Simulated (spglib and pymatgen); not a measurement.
KH(CO₂)₂: a form to analyse

An unreduced description of a crystal follows.

```xyz
32
Lattice="3.7545 -2.2314 1.0410 -0.5523 -1.5683 7.8154 -9.1101 -7.3823 -11.5178" Properties=species:S:1:pos:R:3 pbc="T T T"
C      0.5614    -4.5961     6.2434
C      1.7580    -2.0697     2.7503
C     -0.1546    -2.8663    -0.6712
C     -5.4249    -6.9331    -3.2642
C     -6.4603    -6.3311    -2.2586
C     -4.5478    -5.5345     1.1630
C      0.7225    -1.4678     3.7559
C     -1.5092    -6.0362    -4.7106
H     -3.1845    -6.8355    -4.1101
H     -3.1617    -7.0539    -0.0677
H      2.2138    -3.5784     1.6006
H      2.2366    -3.7968     5.6429
K     -5.2050    -7.4829    -6.7829
K     -8.6074    -8.3002    -4.2432
K     -3.3224    -4.1812    -1.9027
K     -1.3800    -4.2197     2.3945
O     -5.8248    -7.8711    -3.9956
O     -4.2883    -6.7227     0.7782
O     -0.4409    -1.9904     3.7336
O     -3.9009    -4.4911     0.9031
O      1.4150    -3.2351     2.2262
O     -7.9876    -7.9121    -7.0304
O     -0.8015    -3.9098    -0.4114
O     -6.3005    -8.8584    -9.0148
O     -2.3302    -7.0737    -4.7107
O     -1.6983    -4.9973    -4.0747
O     -4.2615    -6.4104    -3.2418
O      1.3823    -3.5585     6.2435
O     -0.4141    -1.6782    -0.2864
O     -3.7574    -9.1562    -0.9702
O     -2.3629    -7.3972    -0.6933
O      0.7505    -5.6350     5.6075
```

Problem. Determine the space group and list the independent atoms.

Solution. Monoclinic, point group 2/m, Pearson symbol mP32; the primitive cell holds 32 atoms. Sites, in one of the equivalent choices of origin:

Space group P2₁/c (No. 14); a = 4.490 Å, b = 12.924 Å, c = 7.990 Å, α = γ = 90.00°, β = 105.46°

```
atom  site  symmetry       x       y       z
----  ----  --------  ------  ------  ------
K       4e         1  0.6862  0.4327  0.2728
H       4e         1  0.3597  0.2247  0.0177
C       4e         1  0.1858  0.6524  0.2889
C       4e         1  0.0975  0.1721  0.3708
O       4e         1  0.7911  0.0638  0.1446
O       4e         1  0.6317  0.2289  0.1636
O       4e         1  0.2514  0.0991  0.4478
O       4e         1  0.1551  0.2706  0.4120
```

Coordinates from mp-1203452 of the Materials Project (computed, not measured). Analysis: spglib and pymatgen, 0.01 Å.
